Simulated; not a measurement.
Species: [Ta(F)2(CH3)3] (charge 0, multiplicity 1), formula C3H9F2Ta.

Problem. How many basis functions does frozen-core CCSD(T)/def2-TZVPP // PBE-D3(BJ)/def2-SVP use, how many core orbitals are frozen, and how many electrons are correlated?

Solution. 337 basis functions and 5 frozen orbitals, which leaves 48 correlated electrons. Core time is of the order of hours.
